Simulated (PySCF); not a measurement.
PySCF input file for CH₆GeO, SMILES [CH3][GeH2][OH], PBE0/def2-TZVPD. Geometry optimised at B3LYP-D3(BJ)/def2-SVP. The values are those of a single conformer.

```python
import numpy as np
from pyscf import gto, scf, dft, lo
from pyscf.data import radii
from pyscf.prop.polarizability import rks as pol

mol = gto.M(
    atom='''
    Ge   -0.09841595    0.33542086    0.08665108
    C     1.66411851   -0.52376623    0.12273738
    O    -1.33886801   -0.78787848   -0.56665224
    H    -0.13008578    1.51825423   -0.89723216
    H    -0.50587539    0.79226719    1.51131646
    H     1.66311286   -1.38999221    0.80191773
    H     2.42593366    0.19088271    0.47196605
    H     1.93649546   -0.86650950   -0.88652836
    H    -1.51403753   -1.53274447    0.02251935
    ''',
    basis='def2-TZVPD',
    charge=0,
    spin=0,
    max_memory=1600,
    verbose=4,
)
mf = dft.RKS(mol, xc='pbe0').density_fit(auxbasis='def2-universal-jkfit')
mf.grids.level = 3
mf.conv_tol = 1e-10
mf.max_cycle = 100
mf.kernel()
mf.analyze()

# [left out here: the lines that compute and print the populations, bond orders and multipoles]
```

Program output:

```
[...]
MO #109 energy= 1.32527189032182   occ= 0
MO #110 energy= 1.35247236217827   occ= 0
MO #111 energy= 1.41008211396737   occ= 0
MO #112 energy= 1.42835361269345   occ= 0
MO #113 energy= 1.51844652392938   occ= 0
MO #114 energy= 1.61246889700024   occ= 0
MO #115 energy= 1.63959634092833   occ= 0
MO #116 energy= 1.72450814867165   occ= 0
MO #117 energy= 1.77478935119438   occ= 0
MO #118 energy= 1.78056247901942   occ= 0
MO #119 energy= 1.79672584505832   occ= 0
MO #120 energy= 1.83781423144787   occ= 0
MO #121 energy= 1.89498755603688   occ= 0
MO #122 energy= 1.91847067548972   occ= 0
MO #123 energy= 1.96622329489181   occ= 0
MO #124 energy= 1.9796475320114    occ= 0
MO #125 energy= 2.00216947390648   occ= 0
MO #126 energy= 2.01645771145348   occ= 0
MO #127 energy= 2.0667779661957    occ= 0
MO #128 energy= 2.06743465775137   occ= 0
MO #129 energy= 2.13924638732246   occ= 0
MO #130 energy= 2.17433543135804   occ= 0
MO #131 energy= 2.23620554992516   occ= 0
MO #132 energy= 2.34812575138582   occ= 0
MO #133 energy= 2.41666319003779   occ= 0
MO #134 energy= 2.42163943451228   occ= 0
MO #135 energy= 2.43652033500855   occ= 0
MO #136 energy= 2.48508426764468   occ= 0
MO #137 energy= 2.49369477773999   occ= 0
MO #138 energy= 2.52083598397791   occ= 0
MO #139 energy= 2.54085909225538   occ= 0
MO #140 energy= 2.6294056850892    occ= 0
MO #141 energy= 2.68445925408133   occ= 0
MO #142 energy= 2.69935508364097   occ= 0
MO #143 energy= 2.75192497299168   occ= 0
MO #144 energy= 2.83194228547384   occ= 0
MO #145 energy= 2.86203506364116   occ= 0
MO #146 energy= 2.88719878360714   occ= 0
MO #147 energy= 2.90699444198727   occ= 0
MO #148 energy= 2.94503077056618   occ= 0
MO #149 energy= 2.95523134729787   occ= 0
MO #150 energy= 3.00539337254144   occ= 0
MO #151 energy= 3.07168624390949   occ= 0
MO #152 energy= 3.11304101832344   occ= 0
MO #153 energy= 3.1509825706085    occ= 0
MO #154 energy= 3.19696508371583   occ= 0
MO #155 energy= 3.21677744974494   occ= 0
MO #156 energy= 3.31397199036376   occ= 0
MO #157 energy= 3.35093605109987   occ= 0
MO #158 energy= 3.36451293423489   occ= 0
MO #159 energy= 3.38856318848485   occ= 0
MO #160 energy= 3.58894239238619   occ= 0
MO #161 energy= 3.65984740695864   occ= 0
MO #162 energy= 3.68064379228969   occ= 0
MO #163 energy= 3.70525819758534   occ= 0
MO #164 energy= 3.92502452294514   occ= 0
MO #165 energy= 4.34162780990239   occ= 0
MO #166 energy= 4.35121908202009   occ= 0
MO #167 energy= 4.4819259581834    occ= 0
MO #168 energy= 4.50074316406507   occ= 0
MO #169 energy= 4.75209420058261   occ= 0
MO #170 energy= 4.98737535623881   occ= 0
MO #171 energy= 5.17281640503245   occ= 0
MO #172 energy= 5.23367228559954   occ= 0
MO #173 energy= 5.35848889994737   occ= 0
MO #174 energy= 5.42461353672594   occ= 0
MO #175 energy= 5.46460789545996   occ= 0
MO #176 energy= 5.52374004430175   occ= 0
MO #177 energy= 6.07032309931626   occ= 0
MO #178 energy= 6.28377462801816   occ= 0
MO #179 energy= 6.52229693306455   occ= 0
MO #180 energy= 6.59445826760834   occ= 0
MO #181 energy= 6.62161300387338   occ= 0
MO #182 energy= 7.00567259771049   occ= 0
MO #183 energy= 7.13732166534157   occ= 0
MO #184 energy= 22.3910653792864   occ= 0
MO #185 energy= 43.9144816956831   occ= 0
 ** Mulliken pop on meta-lowdin orthogonal AOs  **
 ** Mulliken pop  **
pop of  0 Ge 1s           1.99998
pop of  0 Ge 2s           1.99969
pop of  0 Ge 3s           1.99899
pop of  0 Ge 4s           1.09216
pop of  0 Ge 5s           0.00335
pop of  0 Ge 6s           0.00095
pop of  0 Ge 7s           0.00057
pop of  0 Ge 2px          1.99995
pop of  0 Ge 2py          1.99995
pop of  0 Ge 2pz          1.99995
pop of  0 Ge 3px          1.99979
pop of  0 Ge 3py          1.99980
pop of  0 Ge 3pz          1.99982
pop of  0 Ge 4px          0.60581
pop of  0 Ge 4py          0.67942
pop of  0 Ge 4pz          0.81211
pop of  0 Ge 5px          0.00639
pop of  0 Ge 5py          0.00625
pop of  0 Ge 5pz          0.00727
pop of  0 Ge 6px          0.00010
pop of  0 Ge 6py          0.00019
pop of  0 Ge 6pz          0.00019
pop of  0 Ge 3dxy         1.99920
pop of  0 Ge 3dyz         1.99920
pop of  0 Ge 3dz^2        1.99928
pop of  0 Ge 3dxz         1.99940
pop of  0 Ge 3dx2-y2      1.99946
pop of  0 Ge 4dxy         0.00316
pop of  0 Ge 4dyz         0.00480
pop of  0 Ge 4dz^2        0.00355
pop of  0 Ge 4dxz         0.00184
pop of  0 Ge 4dx2-y2      0.00520
pop of  0 Ge 5dxy         0.00084
pop of  0 Ge 5dyz         0.00156
pop of  0 Ge 5dz^2        0.00118
pop of  0 Ge 5dxz         0.00069
pop of  0 Ge 5dx2-y2      0.00226
pop of  0 Ge 6dxy         0.00026
pop of  0 Ge 6dyz         0.00041
pop of  0 Ge 6dz^2        0.00030
pop of  0 Ge 6dxz         0.00049
pop of  0 Ge 6dx2-y2      0.00032
pop of  0 Ge 7dxy         0.00033
pop of  0 Ge 7dyz         0.00012
pop of  0 Ge 7dz^2        0.00023
pop of  0 Ge 7dxz         0.00015
pop of  0 Ge 7dx2-y2      0.00027
pop of  0 Ge 4f-3         0.00069
pop of  0 Ge 4f-2         0.00028
pop of  0 Ge 4f-1         0.00066
pop of  0 Ge 4f+0         0.00033
pop of  0 Ge 4f+1         0.00029
pop of  0 Ge 4f+2         0.00026
pop of  0 Ge 4f+3         0.00067
pop of  1 C 1s            1.99990
pop of  1 C 2s            1.08908
pop of  1 C 3s            0.00165
pop of  1 C 4s            0.00243
pop of  1 C 5s            0.00018
pop of  1 C 6s            0.00023
pop of  1 C 2px           1.17986
pop of  1 C 2py           1.14712
pop of  1 C 2pz           1.13982
pop of  1 C 3px           0.00114
pop of  1 C 3py           0.00134
pop of  1 C 3pz           0.00106
pop of  1 C 4px           0.00050
pop of  1 C 4py           0.00024
pop of  1 C 4pz           0.00028
pop of  1 C 3dxy          0.00087
pop of  1 C 3dyz          0.00098
pop of  1 C 3dz^2         0.00091
pop of  1 C 3dxz          0.00021
pop of  1 C 3dx2-y2       0.00042
pop of  1 C 4dxy          0.00039
pop of  1 C 4dyz          0.00039
pop of  1 C 4dz^2         0.00020
pop of  1 C 4dxz          0.00042
pop of  1 C 4dx2-y2       0.00044
pop of  1 C 5dxy          0.00016
pop of  1 C 5dyz          0.00015
pop of  1 C 5dz^2         0.00024
pop of  1 C 5dxz          0.00029
pop of  1 C 5dx2-y2       0.00020
pop of  1 C 4f-3          0.00046
pop of  1 C 4f-2          0.00020
pop of  1 C 4f-1          0.00050
pop of  1 C 4f+0          0.00042
pop of  1 C 4f+1          0.00011
pop of  1 C 4f+2          0.00013
pop of  1 C 4f+3          0.00009
pop of  2 O 1s            1.99996
pop of  2 O 2s            1.67722
pop of  2 O 3s            0.00339
pop of  2 O 4s            0.00120
pop of  2 O 5s            0.00036
pop of  2 O 6s            0.00006
pop of  2 O 2px           1.76285
pop of  2 O 2py           1.53949
pop of  2 O 2pz           1.72574
pop of  2 O 3px           0.00545
pop of  2 O 3py           0.00447
pop of  2 O 3pz           0.00467
pop of  2 O 4px           0.00061
pop of  2 O 4py           0.00069
pop of  2 O 4pz           0.00090
pop of  2 O 5px           0.00048
pop of  2 O 5py           0.00032
pop of  2 O 5pz           0.00060
pop of  2 O 3dxy          0.00123
pop of  2 O 3dyz          0.00367
pop of  2 O 3dz^2         0.00260
pop of  2 O 3dxz          0.00256
pop of  2 O 3dx2-y2       0.00086
pop of  2 O 4dxy          0.00036
pop of  2 O 4dyz          0.00021
pop of  2 O 4dz^2         0.00053
pop of  2 O 4dxz          0.00069
pop of  2 O 4dx2-y2       0.00005
pop of  2 O 5dxy          0.00025
pop of  2 O 5dyz          0.00027
pop of  2 O 5dz^2         0.00007
pop of  2 O 5dxz          0.00021
pop of  2 O 5dx2-y2       0.00027
pop of  2 O 4f-3          0.00018
pop of  2 O 4f-2          0.00016
pop of  2 O 4f-1          0.00011
pop of  2 O 4f+0          0.00008
pop of  2 O 4f+1          0.00001
pop of  2 O 4f+2          0.00018
pop of  2 O 4f+3          0.00013
pop of  3 H 1s            1.06603
pop of  3 H 2s            0.00322
pop of  3 H 3s            0.00039
pop of  3 H 2px           0.00033
pop of  3 H 2py           0.00128
pop of  3 H 2pz           0.00112
pop of  3 H 3px           0.00083
pop of  3 H 3py           0.00082
pop of  3 H 3pz           0.00061
pop of  4 H 1s            1.08584
pop of  4 H 2s            0.00299
pop of  4 H 3s            0.00081
pop of  4 H 2px           0.00049
pop of  4 H 2py           0.00056
pop of  4 H 2pz           0.00165
pop of  4 H 3px           0.00055
pop of  4 H 3py           0.00086
pop of  4 H 3pz           0.00068
pop of  5 H 1s            0.86527
pop of  5 H 2s            0.00336
pop of  5 H 3s            0.00205
pop of  5 H 2px           0.00019
pop of  5 H 2py           0.00059
pop of  5 H 2pz           0.00031
pop of  5 H 3px           0.00045
pop of  5 H 3py           0.00019
pop of  5 H 3pz           0.00032
pop of  6 H 1s            0.86024
pop of  6 H 2s            0.00321
pop of  6 H 3s            0.00203
pop of  6 H 2px           0.00074
pop of  6 H 2py           0.00035
pop of  6 H 2pz           0.00014
pop of  6 H 3px           0.00029
pop of  6 H 3py           0.00040
pop of  6 H 3pz           0.00040
pop of  7 H 1s            0.85918
pop of  7 H 2s            0.00352
pop of  7 H 3s            0.00213
pop of  7 H 2px           0.00026
pop of  7 H 2py           0.00023
pop of  7 H 2pz           0.00067
pop of  7 H 3px           0.00048
pop of  7 H 3py           0.00045
pop of  7 H 3pz           0.00024
pop of  8 H 1s            0.64499
pop of  8 H 2s            0.00648
pop of  8 H 3s            0.00523
pop of  8 H 2px           0.00332
pop of  8 H 2py           0.00191
pop of  8 H 2pz           0.00267
pop of  8 H 3px           0.00080
pop of  8 H 3py           0.00050
pop of  8 H 3pz           0.00085
 [note: PySCF takes these on meta-Lowdin orbitals]
 ** Mulliken atomic charges  **
charge of    0Ge =      0.75962
charge of    1C =     -0.57300
charge of    2O =     -0.74312
charge of    3H =     -0.07463
charge of    4H =     -0.09443
charge of    5H =      0.12728
charge of    6H =      0.13220
charge of    7H =      0.13284
charge of    8H =      0.33324
Dipole moment(X, Y, Z, Debye):  1.31133, -0.47318,  1.30899
Mulliken charges [ 0.2051 -0.7731 -0.5918  0.0619  0.0696  0.2382  0.2602  0.2348  0.2951] spin [0. 0. 0. 0. 0. 0. 0. 0. 0.]
lowdin charges [ 0.7475 -0.3094 -0.3755 -0.0586 -0.0658  0.0159  0.0148  0.0186  0.0124] spin [0. 0. 0. 0. 0. 0. 0. 0. 0.]
meta_lowdin charges [ 0.7596 -0.573  -0.7431 -0.0746 -0.0944  0.1273  0.1322  0.1328  0.3332] spin [0. 0. 0. 0. 0. 0. 0. 0. 0.]
IAO charges [ 0.8788 -0.7092 -0.7821 -0.1009 -0.1228  0.1563  0.1608  0.1624  0.3567] spin [0. 0. 0. 0. 0. 0. 0. 0. 0.]
bond order Ge1-C2: Mayer 0.884, Wiberg (Lowdin) 1.068
bond order Ge1-O3: Mayer 0.941, Wiberg (Lowdin) 1.538
bond order C2-O3: Mayer 0.029, Wiberg (Lowdin) 0.196
bond order Ge1-H4: Mayer 0.956, Wiberg (Lowdin) 0.831
bond order C2-H4: Mayer 0.024, Wiberg (Lowdin) 0.140
bond order O3-H4: Mayer 0.016, Wiberg (Lowdin) 0.160
bond order Ge1-H5: Mayer 0.931, Wiberg (Lowdin) 0.834
bond order C2-H5: Mayer 0.022, Wiberg (Lowdin) 0.143
bond order O3-H5: Mayer 0.033, Wiberg (Lowdin) 0.153
bond order H4-H5: Mayer 0.017, Wiberg (Lowdin) 0.108
bond order Ge1-H6: Mayer 0.028, Wiberg (Lowdin) 0.145
bond order C2-H6: Mayer 0.915, Wiberg (Lowdin) 0.971
bond order Ge1-H7: Mayer 0.003, Wiberg (Lowdin) 0.142
bond order C2-H7: Mayer 0.948, Wiberg (Lowdin) 0.971
bond order H6-H7: Mayer 0.050, Wiberg (Lowdin) 0.131
bond order Ge1-H8: Mayer 0.032, Wiberg (Lowdin) 0.145
bond order C2-H8: Mayer 0.925, Wiberg (Lowdin) 0.968
bond order H6-H8: Mayer 0.046, Wiberg (Lowdin) 0.128
bond order H7-H8: Mayer 0.045, Wiberg (Lowdin) 0.130
bond order Ge1-H9: Mayer 0.011, Wiberg (Lowdin) 0.155
bond order O3-H9: Mayer 0.924, Wiberg (Lowdin) 1.304
dipole / D [ 1.3113 -0.4732  1.309 ] traceless quadrupole (Buckingham) / D A [[-1.534   1.5639 -3.2273]
 [ 1.5639  3.3069 -2.6941]
 [-3.2273 -2.6941 -1.7729]]
ESP charges [ 0.6888 -0.7071 -0.6923 -0.0885 -0.1441  0.1809  0.1728  0.1985  0.3911]
Isotropic polarizability 49.9707568993
Polarizability anisotropy 6.58399522045
```

Self-consistency was reached.

Cost: about 50 core-seconds (a rough figure).
